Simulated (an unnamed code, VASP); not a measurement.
**AlInSb2: VASP beside the unnamed code**

One calculation is typed for both programs; each brings its own data sets. How far apart do they land? The cell is taken from a series of runs on this material, whose earlier steps may have relaxed, scaled, displaced or heated it; both programs get it as it stands.

Program: the unnamed code. Level of theory: plane waves, with VASP 6.6.1 beside it; PBEsol. Results are calculated unless marked as measured.

### 1. Starting point

It takes space group R3m (No. 160, trigonal). Conventional cell: a = 4.479 Å, b = 4.479 Å, c = 21.948 Å, α = 90.00°, β = 90.00°, γ = 120.00°. Nearest to Al lie 4 Sb at 2.66 to 2.71 Å. Nearest to In lie 4 Sb at 2.78 to 2.82 Å. Nearest to Sb lie 1 Al at 2.66 Å and 3 In at 2.78 Å. Nearest to Sb lie 3 Al at 2.71 Å and 1 In at 2.82 Å. Farther neighbours are not listed.

As a file:

```cif
data_structure
_symmetry_space_group_name_H-M 'R3m:H'
_symmetry_Int_Tables_number 160
_cell_length_a 4.4792
_cell_length_b 4.4792
_cell_length_c 21.9484
_cell_angle_alpha 90.000
_cell_angle_beta 90.000
_cell_angle_gamma 120.000
_cell_volume 381.36
loop_
_atom_site_label
_atom_site_type_symbol
_atom_site_symmetry_multiplicity
_atom_site_Wyckoff_symbol
_atom_site_fract_x
_atom_site_fract_y
_atom_site_fract_z
_atom_site_occupancy
Al1 Al 3 a 0.00000 0.00000 0.00047 1
In1 In 3 a 0.33333 0.66667 0.16599 1
Sb1 Sb 3 a 0.66667 0.33333 0.21265 1
Sb2 Sb 3 a 0.33333 0.66667 0.03756 1
```

### 2. VASP: relaxation of cell and atoms, PBEsol

The relaxed volume is the usual yardstick between codes: in a stiff, nearly cubic crystal its relative difference is about their pressure difference at one cell divided by the bulk modulus.

Lines of VASP's logs that name or quote its potential files are left out.

INCAR reads:

```
SYSTEM = AlInSb2
PREC = Accurate
ENCUT = 500
EDIFF = 1E-07
NELM = 120
ISMEAR = 0
SIGMA = 0.01
LREAL = .FALSE.
ALGO = Normal
GGA = PS
NBANDS = 19
LORBIT = 11
LWAVE = .FALSE.
LCHARG = .FALSE.
ISIF = 3
IBRION = 2
NSW = 80
EDIFFG = -0.005
LASPH = .TRUE.
GGA_COMPAT = .FALSE.
NELMIN = 4
EFERMI = MIDGAP
KPAR = 2
```

POSCAR reads:

```
AlInSb2
1.0
    2.2396090000      1.2930390000      7.3161450000
   -2.2396090000      1.2930390000      7.3161450000
    0.0000000000     -2.5860780000      7.3161450000
Al In Sb
1 1 2
Direct
    0.9995303082      0.9995303082      0.9995303082
    0.5006734649      0.5006734649      0.5006734649
    0.1206849144      0.1206849144      0.1206849144
    0.6291112328      0.6291112328      0.6291112328
```

KPOINTS reads:

```
Automatic mesh
0
Gamma
9 9 9
0 0 0
```

The projector-augmented-wave data sets are Al, In_d and Sb (PBE family, release 64).

Launch:

```console
mpirun -np 2 vasp_std
```

Numbers of over 12 decimals in the logs are rounded to 6 here.

The program printed:

```text
[banner, memory and clock lines left out]
running    2 mpi-ranks, on    1 nodes
 distrk:  each k-point on    1 cores,    2 groups
 distr:  one band on    1 cores,    1 groups

 POSCAR found type information on POSCAR AlInSb
 POSCAR found :  3 types and       4 ions
|                                                                             |
|               ----> ADVICE to this user running VASP <----                  |
|                                                                             |
|     You enforced a specific xc type in the INCAR file but a different       |
|     [... a line on the potential file left out ...]
|     I HOPE YOU KNOW WHAT YOU ARE DOING!                                     |
|                                                                             |

 LDA part: xc-table for (Slater+PW92), standard interpolation
 POSCAR, INCAR and KPOINTS ok, starting setup
 FFT: planning ... GRIDC
 FFT: planning ... GRID_SOFT
 FFT: planning ... GRID
 WAVECAR not read
 entering main loop
       N       E                     dE             d eps       ncg     rms          rms(c)
DAV:   1     0.160396855074E+03    0.16040E+03   -0.10071E+04  3230   0.117E+03
DAV:   2    -0.284091298174E+01   -0.16324E+03   -0.15865E+03  3402   0.277E+02
DAV:   3    -0.163782402120E+02   -0.13537E+02   -0.13340E+02  4219   0.874E+01
DAV:   4    -0.167755481337E+02   -0.39731E+00   -0.39676E+00  3919   0.166E+01
DAV:   5    -0.167926758121E+02   -0.17128E-01   -0.17127E-01  4959   0.338E+00    0.533E+00
DAV:   6    -0.165711958204E+02    0.22148E+00   -0.33662E-01  4409   0.746E+00    0.311E+00
DAV:   7    -0.165165565865E+02    0.54639E-01   -0.20148E-01  4121   0.341E+00    0.743E-01
DAV:   8    -0.165148505876E+02    0.17060E-02   -0.18630E-02  4538   0.151E+00    0.475E-01
DAV:   9    -0.165154536840E+02   -0.60310E-03   -0.22226E-03  3561   0.328E-01    0.537E-02
DAV:  10    -0.165154936262E+02   -0.39942E-04   -0.13877E-04  4411   0.112E-01    0.560E-02
DAV:  11    -0.165155215121E+02   -0.27886E-04   -0.29198E-05  3691   0.308E-02    0.178E-02
DAV:  12    -0.165155330406E+02   -0.11528E-04   -0.11371E-05  3637   0.179E-02    0.803E-03
DAV:  13    -0.165155336904E+02   -0.64983E-06   -0.13893E-06  4148   0.598E-03    0.280E-03
DAV:  14    -0.165155336432E+02    0.47192E-07   -0.86530E-08  3135   0.262E-03
   1 F= -.16515534E+02 E0= -.16515534E+02  d E =-.165155E+02
[...]
2 F= -.16515688E+02 E0= -.16515688E+02  d E =-.154640E-03
[...]
3 F= -.16515706E+02 E0= -.16515706E+02  d E =-.172730E-03
[...]
4 F= -.16515723E+02 E0= -.16515723E+02  d E =-.163187E-04
 trial-energy change:   -0.000016  1 .order   -0.000016   -0.000020   -0.000012
 step:   2.1828(harm=  2.1828)  dis= 0.00162  next Energy=   -16.515730 (dE=-0.235E-04)
 bond charge predicted
       N       E                     dE             d eps       ncg     rms          rms(c)
DAV:   1    -0.165157303055E+02   -0.76556E-05   -0.57816E-04  3821   0.166E-01    0.118E-02
DAV:   2    -0.165157308309E+02   -0.52537E-06   -0.28964E-05  3988   0.426E-02    0.439E-03
DAV:   3    -0.165157304563E+02    0.37461E-06   -0.17784E-06  4453   0.130E-02    0.204E-03
DAV:   4    -0.165157305021E+02   -0.45858E-07   -0.23595E-07  3374   0.339E-03
   5 F= -.16515731E+02 E0= -.16515731E+02  d E =-.241287E-04
 curvature:  -1.13 expect dE=-0.126E-05 dE for cont linesearch -0.615E-10
 trial: gam= 0.06561 g(F)=  0.927E-06 g(S)=  0.186E-06 ort =-0.348E-07 (trialstep = 0.120E+01)
 search vector abs. value=  0.120E-05
 reached required accuracy - stopping structural energy minimisation
```

From OUTCAR (step 2):

```text
ion  position               nearest neighbor table
   1  1.000  1.000  1.000-   3 2.66   4 2.71   4 2.71   4 2.71
   2  0.501  0.501  0.501-   3 2.78   3 2.78   3 2.78   4 2.82
   3  0.121  0.121  0.121-   1 2.66   2 2.78   2 2.78   2 2.78
   4  0.629  0.629  0.629-   1 2.71   1 2.71   1 2.71   2 2.82

  LATTYP: Found a trigonal (rhomboedric) cell.
 ALAT       =     7.7597536037
 COS(alpha) =     0.8333986147

 Subroutine GETGRP returns: Found  6 space group operations
 (whereof  6 operations were pure point group operations)

The static configuration has the point symmetry C_3v.

 Found     85 irreducible k-points:

   k-points           NKPTS =     85   k-points in BZ     NKDIM =     85   number of bands    NBANDS=     19

   dimension x,y,z NGX =    60 NGY =   60 NGZ =   60
   dimension x,y,z NGXF=   120 NGYF=  120 NGZF=  120

   ENCUT  =  500.0 eV  36.75 Ry    6.06 a.u.  14.15 14.15 14.15*2*pi/ulx,y,z

   NELECT =      26.0000    total number of electrons

 k-points in reciprocal lattice and weights: Automatic mesh
   0.00000000  0.00000000  0.00000000       0.001
   0.11111111 -0.00000000 -0.00000000       0.008
   0.22222222  0.00000000 -0.00000000       0.008
   0.33333333  0.00000000 -0.00000000       0.008
   0.44444444  0.00000000 -0.00000000       0.008
   0.11111111  0.11111111 -0.00000000       0.008
   0.22222222  0.11111111 -0.00000000       0.016
   0.33333333  0.11111111 -0.00000000       0.016
   0.44444444  0.11111111 -0.00000000       0.016
[...]
0.44444444  0.44444444  0.44444444       0.003
  -0.44444444  0.44444444  0.44444444       0.008

 average (electrostatic) potential at core
       1 -75.7622       2 -96.1595       3 -87.0440       4 -87.1848

 E-fermi :   5.0098

 k-point     1 :       0.0000    0.0000    0.0000
  band No.  band energies     occupation
    ...
      9       3.6590      2.00000
     10       3.6590      2.00000
     11       4.6165      2.00000
     12       4.8089      2.00000
     13       4.8089      2.00000
     14       5.2107      0.00000
     15       5.6175      0.00000
     16       7.6431      0.00000
     17       7.6431      0.00000
     18       7.7547      0.00000
    ...

 k-point     2 :       0.1111   -0.0000   -0.0000
  band No.  band energies     occupation
    ...
      9       2.8508      2.00000
     10       3.5227      2.00000
     11       3.5240      2.00000
     12       4.4755      2.00000
     13       4.5316      2.00000
     14       6.1476      0.00000
     15       6.3443      0.00000
     16       7.5258      0.00000
     17       8.0197      0.00000
     18       8.0720      0.00000
    ...

 k-point     3 :       0.2222    0.0000   -0.0000
  band No.  band energies     occupation
    ...
      9       1.7789      2.00000
     10       2.1254      2.00000
     11       3.2348      2.00000
     12       3.9082      2.00000
     13       3.9996      2.00000
     14       6.5347      0.00000
     15       6.9021      0.00000
     16       7.4982      0.00000
     17       8.7680      0.00000
     18       8.8267      0.00000
    ...

  Total        0.0025279      0.0025279      0.0016290      0.0000000      0.0000000      0.0000000
  in kB        0.0317716      0.0317716      0.0204745      0.0000000      0.0000000      0.0000000
  external PRESSURE =       0.0280059 kB  Pullay stress =       0.0000000 kB

  energy-cutoff  :      500.00
  volume of cell :      127.48
      direct lattice vectors                 reciprocal lattice vectors
     2.241692797  1.294242081  7.323002971     0.223045727  0.128775497  0.045518667
    -2.241692797  1.294242081  7.323002971    -0.223045727  0.128775497  0.045518667
    -0.000000000 -2.588484163  7.323002971     0.000000000 -0.257550993  0.045518667

 POSITION                                       TOTAL-FORCE (eV/Angst)
 -----------------------------------------------------------------------------------
     -0.00000      0.00000     21.95853        -0.000000     -0.000000      0.003069
     -0.00000      0.00000     10.99904         0.000000     -0.000000     -0.003095
     -0.00000      0.00000      2.65384         0.000000      0.000000     -0.000315
     -0.00000      0.00000     13.81885        -0.000000      0.000000      0.000340
 -----------------------------------------------------------------------------------
    total drift:                                0.000000     -0.000005      0.000406

  FREE ENERGIE OF THE ION-ELECTRON SYSTEM (eV)
  ---------------------------------------------------
  free  energy   TOTEN  =       -16.5157305021 eV

  energy  without entropy=      -16.5157305021  energy(sigma->0) =      -16.51573050

 reached required accuracy - stopping structural energy minimisation

 total charge
# of ion       s       p       d       tot
------------------------------------------
    1        0.417   0.335   0.000   0.752
    2        0.869   0.737   9.866  11.472
    3        1.130   1.365   0.022   2.518
    4        1.123   1.360   0.020   2.503
--------------------------------------------------
tot          3.539   3.797   9.909  17.245

[... 3 further parts left out ...]
```

CONTCAR:

```
AlInSb2
   1.00000000000000
     2.2416927972521092    1.2942420812978805    7.3230029707901902
    -2.2416927972521092    1.2942420812978805    7.3230029707901902
    -0.0000000000000000   -2.5884841625957611    7.3230029707901902
  Al              In              Sb
     1     1     2
Direct
     0.9995232384224966    0.9995232384224966    0.9995232384224966
     0.5006615833777247    0.5006615833777247    0.5006615833777247
     0.1207994381396342    0.1207994381396342    0.1207994381396342
     0.6290156603601431    0.6290156603601431    0.6290156603601431
```

The run keeps the 6 symmetry operations of its start, so it cannot find a distortion of lower symmetry.

(Part 1 of 2 ends here.)

[Lines on the potential files, build, host, timing and source positions are cut from VASP's logs without a mark.]

[Logs are printed without paths, hosts, clocks, repeated set-up lines and the standing remarks that a program may print on its own settings, such as how far it seeks lower states.]

[Hosts, paths, dates, database ids (printed as entryN), source tags and the programs' standing remarks are cut or masked in the printed files.]

[VASP runs that did not converge can be left out without a line of their own.]
